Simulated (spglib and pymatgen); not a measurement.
# Y$_{2}$Co$_{7}$B$_{3}$ structure problem

A powder of Y2Co7B3 is hexagonal.

Simulated powder pattern, Cu Kα, λ = 1.54184 Å (kinematic, ideal powder, no thermal factors, no anomalous dispersion; the 18 strongest lines at most, above 1 %, up to 2θ = 90°):

```tsv
2θ (°)	I/Imax (%)
34.89	72
35.29	8.3
35.55	12
41.05	11
41.28	100
41.63	7.9
45.89	75
50.66	13
55.41	5.4
58.02	8.2
63.42	24
69.93	5.2
71.14	19
73.67	13
75.26	23
81.02	14
85.71	11
89.66	9.8
```

Index the lines and give the lattice centring and cell parameters.

Centring P, a = 5.051 Å, b = 5.051 Å, c = 12.717 Å, α = 90.00°, β = 90.00°, γ = 120.00°. Lines: 34.89° (1 0 -1 4), 35.29° (0005), 35.55° (1 1 -2 0), 41.05° (1 0 -1 5), 41.28° (2 0 -2 0), 41.63° (1 1 -2 3), 45.89° (1 1 -2 4), 50.66° (2 0 -2 4), 55.41° (2 0 -2 5), 58.02° (0008), 63.42° (2 1 -3 4), 69.93° (1 1 -2 8), 71.14° (3 0 -3 4), 73.67° (2 0 -2 8), 75.26° (2 2 -4 0), 81.02° (2 0 -2 9), 85.71° (3 1 -4 4), 89.66° (4 0 -4 0). The structure behind the pattern has space group P6/mmm (No. 191); the lines alone need not fix it.

Coordinates from mp-1190692 of the Materials Project (computed, not measured). (spglib and pymatgen; tolerance 0.01 Å.)
